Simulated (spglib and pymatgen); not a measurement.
Space group Fm-3m (No. 225); a = b = c = 12.181 Å, α = β = γ = 90.00°

| atom | site | symmetry | x | y | z |
|---|---|---|---|---|---|
| Ti | 24e | 4m.m | 0.0000 | 0.0000 | 0.2924 |
| Al | 32f | .3m | 0.1202 | 0.1202 | 0.1202 |
| Al | 32f | .3m | 0.3424 | 0.3424 | 0.3424 |
| Ru | 4a | m-3m | 0.0000 | 0.0000 | 0.0000 |
| Ru | 24d | m.mm | 0.0000 | 0.2500 | 0.2500 |

Primitive lattice vectors (Å):
```
0.0000  6.0904  6.0904
6.0904  0.0000  6.0904
6.0904  6.0904  0.0000
```

Give the reciprocal lattice vectors (with 2π) and the volume of the Brillouin zone.

rows in 1/Å:
```
-0.5158   0.5158   0.5158
 0.5158  -0.5158   0.5158
 0.5158   0.5158  -0.5158
```

Zone volume 0.5490 Å⁻³.

How many irreducible k-points remain of a Γ-centred 6×6×6 mesh, with time reversal?

16 of 216.

The structure is the DFT-relaxed one (GGA, GGA+U or r2SCAN) of Materials Project entry mp-1193118. Worked out with spglib and pymatgen to 0.01 Å.
